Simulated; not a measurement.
The molecule NaH, closed-shell singlet (the spin of the measured ground state).

D_e counts from the fitted minimum to each atom's lowest state at the same level, without counterpoise. The singlet is restricted.

Correlated levels freeze the inner cores; with def2 sets outer-core shells near the valence are correlated too.

Programs: an electronic-structure code. Each number belongs to the level named beside it.

The comparison value is 45.24 kcal/mol (CCSD(T)/def2-QZVPP). It is a level with limits of its own, not the exact answer.

Q: Order these levels by how close they come to the comparison value for the bond energy D_e, closest first: r2SCAN/def2-TZVPP, CAM-B3LYP/def2-TZVPP, PBE/def2-TZVPP, PBE0/def2-TZVPP, SVWN5/def2-TZVPP. Give each level's value less the comparison value.

A: CAM-B3LYP/def2-TZVPP (0.67 kcal/mol), r2SCAN/def2-TZVPP (-1.74 kcal/mol), PBE/def2-TZVPP (-2.65 kcal/mol), SVWN5/def2-TZVPP (3.84 kcal/mol), PBE0/def2-TZVPP (-4.28 kcal/mol)
